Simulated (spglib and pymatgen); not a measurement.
## Ta₂Tl₄S₁₁: one structure

The cell below is in an arbitrary setting: basis, origin, orientation and order of atoms are not standard.

```yaml
crystal:
  lattice:
    - [0.16738, 8.97756, -0.82030]
    - [-1.44097, -1.34715, -7.75495]
    - [-12.68427, -12.59537, 3.58477]
  atoms:
    - { symbol: S, position: [0.09485, 0.43268, 0.49623] }
    - { symbol: S, position: [0.84715, 0.45018, 0.89173] }
    - { symbol: S, position: [0.64245, 0.40418, 0.47643] }
    - { symbol: S, position: [0.34505, 0.03268, 0.61073] }
    - { symbol: S, position: [0.17045, 0.76548, 0.10063] }
    - { symbol: S, position: [0.04995, 0.99308, 0.89013] }
    - { symbol: S, position: [0.17285, 0.30968, 0.18863] }
    - { symbol: S, position: [0.97465, 0.55988, 0.26333] }
    - { symbol: S, position: [0.57025, 0.99218, 0.89903] }
    - { symbol: S, position: [0.24845, 0.64248, 0.79303] }
    - { symbol: S, position: [0.29335, 0.08208, 0.39913] }
    - { symbol: S, position: [0.99185, 0.64828, 0.77303] }
    - { symbol: S, position: [0.49615, 0.62498, 0.39753] }
    - { symbol: S, position: [0.36865, 0.51528, 0.02593] }
    - { symbol: S, position: [0.77305, 0.08298, 0.39023] }
    - { symbol: S, position: [0.35145, 0.42688, 0.51623] }
    - { symbol: S, position: [0.84725, 0.93298, 0.33123] }
    - { symbol: S, position: [0.45775, 0.76508, 0.03273] }
    - { symbol: S, position: [0.88555, 0.31008, 0.25653] }
    - { symbol: S, position: [0.99825, 0.04248, 0.67853] }
    - { symbol: S, position: [0.49605, 0.14218, 0.95803] }
    - { symbol: S, position: [0.70085, 0.67098, 0.81283] }
    - { symbol: Ta, position: [0.22955, 0.91298, 0.83963] }
    - { symbol: Ta, position: [0.11375, 0.16218, 0.44963] }
    - { symbol: Ta, position: [0.25295, 0.37318, 0.33533] }
    - { symbol: Ta, position: [0.09035, 0.70198, 0.95393] }
    - { symbol: Tl, position: [0.78375, 0.53878, 0.03033] }
    - { symbol: Tl, position: [0.78025, 0.25358, 0.71753] }
    - { symbol: Tl, position: [0.33645, 0.27968, 0.72973] }
    - { symbol: Tl, position: [0.38625, 0.09588, 0.12083] }
    - { symbol: Tl, position: [0.95705, 0.97928, 0.16843] }
    - { symbol: Tl, position: [0.00685, 0.79548, 0.55953] }
    - { symbol: Tl, position: [0.55955, 0.53638, 0.25893] }
    - { symbol: Tl, position: [0.56305, 0.82158, 0.57173] }
```

Q: Determine the space group and list the independent atoms.

A: Triclinic, point group -1, Pearson symbol aP34; the primitive cell holds 34 atoms. Sites, in one of the equivalent choices of origin:

Space group P-1 (No. 2); a = 8.0019 Å, b = 9.0165 Å, c = 13.3193 Å, α = 72.13°, β = 89.21°, γ = 85.25°

| atom | site | symmetry | x | y | z |
|---|---|---|---|---|---|
| Ta | 2i | 1 | 0.3356 | 0.1094 | 0.1907 |
| Ta | 2i | 1 | 0.1246 | 0.3629 | 0.3050 |
| Tl | 2i | 1 | 0.2421 | 0.4203 | 0.5851 |
| Tl | 2i | 1 | 0.4988 | 0.7264 | 0.1143 |
| Tl | 2i | 1 | 0.7840 | 0.0357 | 0.4271 |
| Tl | 2i | 1 | 0.9417 | 0.2384 | 0.0238 |
| S | 2i | 1 | 0.0049 | 0.7073 | 0.5339 |
| S | 2i | 1 | 0.3893 | 0.1918 | 0.3716 |
| S | 2i | 1 | 0.0454 | 0.6442 | 0.2456 |
| S | 2i | 1 | 0.1046 | 0.4890 | 0.8134 |
| S | 2i | 1 | 0.3951 | 0.4284 | 0.3516 |
| S | 2i | 1 | 0.6334 | 0.1390 | 0.6682 |
| S | 2i | 1 | 0.2721 | 0.0428 | 0.0440 |
| S | 2i | 1 | 0.5223 | 0.3157 | 0.1187 |
| S | 2i | 1 | 0.2725 | 0.3980 | 0.1119 |
| S | 2i | 1 | 0.0445 | 0.1328 | 0.2545 |
| S | 2i | 1 | 0.4126 | 0.0716 | 0.7471 |

Coordinates from mp-18344 of the Materials Project (computed, not measured). Analysis: spglib and pymatgen, 0.01 Å.
